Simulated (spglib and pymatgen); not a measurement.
Space group P-6m2 (No. 187); a = b = 16.684 Å, c = 9.322 Å, α = β = 90.00°, γ = 120.00°

| atom | site | symmetry | x | y | z |
|---|---|---|---|---|---|
| Cs | 3k | mm2 | 0.4439 | 0.2219 | 0.5000 |
| Cs | 6n | .m. | 0.0437 | 0.5219 | 0.2175 |
| Cs | 3j | mm2 | 0.2337 | 0.1169 | 0.0000 |
| Cs | 3k | mm2 | 0.1155 | 0.2310 | 0.5000 |
| Cs | 3j | mm2 | 0.2199 | 0.4398 | 0.0000 |
| Cs | 2h | 3m. | 0.3333 | 0.6667 | 0.2021 |
| Cs | 1e | -6m2 | 0.6667 | 0.3333 | 0.0000 |
| O | 3j | mm2 | 0.1722 | 0.5861 | 0.0000 |

The cell is strained by +3 % along [010]; perpendicular directions and fractional coordinates are kept.

### Question
Give the symmetry of the changed crystal and its independent sites.

### Answer
Orthorhombic, point group mm2 (order 4, from 12), Pearson symbol oS48. Geometry alone; nothing is said of energy. Sites in one of the equivalent settings:

Space group Amm2 (No. 38); a = 9.3218 Å, b = 17.1842 Å, c = 28.8971 Å, α = β = γ = 90.00°

```tsv
atom	site	symmetry	x	y	z
Cs	2b	mm2	0.5000	0.5000	0.7220
Cs	4e	m..	0.5000	0.1671	0.3890
Cs	8f	1	0.2175	0.2828	0.2391
Cs	4c	.m.	0.2175	0.0000	0.5219
Cs	4d	m..	0.0000	0.3247	0.4416
Cs	2a	mm2	0.0000	0.0000	0.1169
Cs	4e	m..	0.5000	0.1733	0.0577
Cs	2b	mm2	0.5000	0.5000	0.3845
Cs	2a	mm2	0.0000	0.0000	0.7801
Cs	4d	m..	0.0000	0.3298	0.1099
Cs	4c	.m.	0.2021	0.0000	0.6667
Cs	2a	mm2	0.0000	0.0000	0.3333
O	4d	m..	0.0000	0.3792	0.2069
O	2a	mm2	0.0000	0.0000	0.5861
```

Structure: Materials Project mp-561735, relaxed with DFT. (spglib and pymatgen; tolerance 0.01 Å.)
